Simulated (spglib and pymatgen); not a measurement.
Space group Pnma (No. 62); a = 6.7586 Å, b = 4.1115 Å, c = 7.0864 Å, α = β = γ = 90.00°

| atom | site | symmetry | x | y | z |
|---|---|---|---|---|---|
| Er | 4c | .m. | 0.0088 | 0.7500 | 0.2971 |
| Si | 4c | .m. | 0.3068 | 0.2500 | 0.4113 |
| Ni | 4c | .m. | 0.1864 | 0.2500 | 0.0810 |

**Question.** Which lines does a powder of this crystal give with Cu Kα radiation (λ = 1.54184 Å)?

**Answer.** Simulated powder pattern, Cu Kα, λ = 1.54184 Å (kinematic, ideal powder, no thermal factors, no anomalous dispersion; the 30 strongest lines at most, above 1 %, up to 2θ = 90°):

```json
[
 {"2θ (°)": "25.04", "d (Å)": "3.556", "I/Imax (%)": "44", "hkl": "(011)"},
 {"2θ (°)": "25.13", "d (Å)": "3.543", "I/Imax (%)": "14", "hkl": "(002)"},
 {"2θ (°)": "26.37", "d (Å)": "3.379", "I/Imax (%)": "15", "hkl": "(200)"},
 {"2θ (°)": "28.36", "d (Å)": "3.147", "I/Imax (%)": "5.5", "hkl": "(111)"},
 {"2θ (°)": "36.00", "d (Å)": "2.495", "I/Imax (%)": "43", "hkl": "(112)"},
 {"2θ (°)": "36.69", "d (Å)": "2.450", "I/Imax (%)": "100", "hkl": "(211)"},
 {"2θ (°)": "36.75", "d (Å)": "2.445", "I/Imax (%)": "39", "hkl": "(202)"},
 {"2θ (°)": "40.45", "d (Å)": "2.230", "I/Imax (%)": "17", "hkl": "(103)"},
 {"2θ (°)": "42.09", "d (Å)": "2.147", "I/Imax (%)": "14", "hkl": "(301)"},
 {"2θ (°)": "44.05", "d (Å)": "2.056", "I/Imax (%)": "27", "hkl": "(020)"},
 {"2θ (°)": "44.22", "d (Å)": "2.048", "I/Imax (%)": "31", "hkl": "(013)"},
 {"2θ (°)": "52.07", "d (Å)": "1.756", "I/Imax (%)": "5.2", "hkl": "(220)"},
 {"2θ (°)": "54.29", "d (Å)": "1.690", "I/Imax (%)": "6.1", "hkl": "(400)"},
 {"2θ (°)": "56.44", "d (Å)": "1.630", "I/Imax (%)": "6.4", "hkl": "(303)"},
 {"2θ (°)": "58.34", "d (Å)": "1.582", "I/Imax (%)": "11", "hkl": "(114)"},
 {"2θ (°)": "58.67", "d (Å)": "1.574", "I/Imax (%)": "20", "hkl": "(222)"},
 {"2θ (°)": "60.68", "d (Å)": "1.526", "I/Imax (%)": "15", "hkl": "(411)"},
 {"2θ (°)": "60.73", "d (Å)": "1.525", "I/Imax (%)": "5.7", "hkl": "(402)"},
 {"2θ (°)": "61.33", "d (Å)": "1.511", "I/Imax (%)": "10", "hkl": "(123)"},
 {"2θ (°)": "62.56", "d (Å)": "1.485", "I/Imax (%)": "8.1", "hkl": "(321)"},
 {"2θ (°)": "67.53", "d (Å)": "1.387", "I/Imax (%)": "8.7", "hkl": "(105)"},
 {"2θ (°)": "71.53", "d (Å)": "1.319", "I/Imax (%)": "19", "hkl": "(314)"},
 {"2θ (°)": "72.40", "d (Å)": "1.305", "I/Imax (%)": "5.1", "hkl": "(420)"},
 {"2θ (°)": "74.25", "d (Å)": "1.277", "I/Imax (%)": "5.7", "hkl": "(323)"},
 {"2θ (°)": "76.15", "d (Å)": "1.250", "I/Imax (%)": "12", "hkl": "(231)"},
 {"2θ (°)": "78.01", "d (Å)": "1.225", "I/Imax (%)": "5.6", "hkl": "(422)"},
 {"2θ (°)": "79.37", "d (Å)": "1.207", "I/Imax (%)": "7.5", "hkl": "(512)"},
 {"2θ (°)": "81.13", "d (Å)": "1.185", "I/Imax (%)": "5.1", "hkl": "(033)"},
 {"2θ (°)": "84.20", "d (Å)": "1.150", "I/Imax (%)": "9.6", "hkl": "(125)"},
 {"2θ (°)": "87.05", "d (Å)": "1.119", "I/Imax (%)": "6.4", "hkl": "(116)"}
]
```

Coordinates from mp-1213005 of the Materials Project (computed, not measured). (spglib and pymatgen; tolerance 0.01 Å.)
